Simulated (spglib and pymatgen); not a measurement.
# BaH2 in P6₃/mmc

Space group P6₃/mmc (No. 194); a = b = 4.4620 Å, c = 6.0553 Å, α = β = 90.00°, γ = 120.00°

```json
[
 {"atom": "Ba", "site": "2c", "symmetry": "-6m2", "x": "0.3333", "y": "0.6667", "z": "0.2500"},
 {"atom": "H", "site": "2d", "symmetry": "-6m2", "x": "0.6667", "y": "0.3333", "z": "0.2500"},
 {"atom": "H", "site": "2a", "symmetry": "-3m.", "x": "0.0000", "y": "0.0000", "z": "0.0000"}
]
```

The cell is strained by -3 % along [010]; perpendicular directions and fractional coordinates are kept.

What space group results, and how do the sites split?

Orthorhombic, point group mmm (order 8, from 24), Pearson symbol oS12. (No energy is implied.) Sites in one of the equivalent settings:

Space group Cmcm (No. 63); a = 4.3282 Å, b = 7.7285 Å, c = 6.0553 Å, α = 90.00°, β = 90.00°, γ = 90.00°

| atom | site | symmetry | x | y | z |
|---|---|---|---|---|---|
| Ba | 4c | m2m | 0.0000 | 0.6667 | 0.2500 |
| H | 4c | m2m | 0.0000 | 0.3333 | 0.2500 |
| H | 4a | 2/m.. | 0.0000 | 0.0000 | 0.0000 |

Coordinates from mp-1182102 of the Materials Project (computed, not measured). Analysis: spglib and pymatgen, 0.01 Å.
